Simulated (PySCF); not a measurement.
Gas-phase reaction: SnCl2 + 2 H + 2 C2H6 → Sn(CH3)4 + 2 HCl

Energies from PySCF (xtb for GFN2), thermal terms from the rigid-rotor harmonic-oscillator model, ideal gas at 1 bar. † marks an energy on the PBE0/def2-TZVP geometry and frequencies; other levels use their own. MP2 freezes the core. Open shells (unrestricted): H (multiplicity 2); the rest are closed-shell singlets. GFN2 has no spin-polarisation term. B3LYP is the form with VWN-RPA correlation. Sn: scalar-relativistic def2 core potential, no spin-orbit coupling. MP2 isn't extrapolated to the basis-set limit; its ΔH°(298 K) is -207.6 kJ in def2-SVP and -258.6 kJ in def2-TZVPP. The harmonic model lacks anharmonicity and excited electronic states, which grow with temperature; levels with a mode under 35 cm⁻¹ are left out. Internal rotation in C2H6, Sn(CH3)4 is treated as a harmonic vibration of one conformer, which makes the entropy rough. Soft modes under 120 cm⁻¹ make the harmonic entropy rough for SnCl2.

ΔH° and ΔS° at 298 K: B3LYP/def2-TZVP† -205 kJ, -206 J/K; GFN2-xTB 17 kJ, -197 J/K; MP2/def2-TZVPP† -259 kJ, -206 J/K; PBE/def2-SVP -174 kJ, -202 J/K.

With the heat capacities included, give log10 K (1 bar) at 800, 1000, 1200, 1600, 2000 K from B3LYP/def2-TZVP†, GFN2-xTB, MP2/def2-TZVPP†, PBE/def2-SVP.


| T (K) | B3LYP/def2-TZVP† | GFN2-xTB | MP2/def2-TZVPP† | PBE/def2-SVP |
|---|---|---|---|---|
| 800 | 3.0 | -11.0 | 6.5 | 1.2 |
| 1000 | 0.5 | -10.6 | 3.3 | -0.9 |
| 1200 | -1.2 | -10.3 | 1.1 | -2.3 |
| 1600 | -3.2 | -9.9 | -1.5 | -4.0 |
| 2000 | -4.4 | -9.6 | -3.0 | -5.0 |
